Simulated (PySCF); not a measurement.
Gas-phase reaction: SnCl4 + 3 SnH4 → 4 SnHCl + 4 H2

Method: PySCF energies (xtb for GFN2) plus ideal-gas RRHO corrections (1 bar). † marks an energy on the PBE0/def2-TZVP geometry and frequencies; other levels use their own. MP2 and CCSD(T) freeze the core. All species are closed-shell singlets. Sn: scalar-relativistic def2 core potential, no spin-orbit coupling. SnHCl: computed as isolated molecules; such fragments, hydroxides, amides, oligomers or adducts are transient or little studied in the gas. MP2 isn't extrapolated to the basis-set limit. CCSD(T) isn't extrapolated to the basis-set limit.

GFN2-xTB gives ΔH°(298 K) = -299 kJ.

Q: What do CCSD(T)/def2-SVP†, MP2/def2-SVP†, BLYP/def2-TZVP† give?

A: CCSD(T)/def2-SVP†: 178 kJ; MP2/def2-SVP†: 211 kJ; BLYP/def2-TZVP†: -48 kJ. For scale, ΔH°(298 K) is -299 kJ at this level, 141 kJ at ωB97M-V/def2-TZVP†, and runs from -299 to 233 kJ over the 18 levels computed († marks an energy on the PBE0/def2-TZVP geometry).
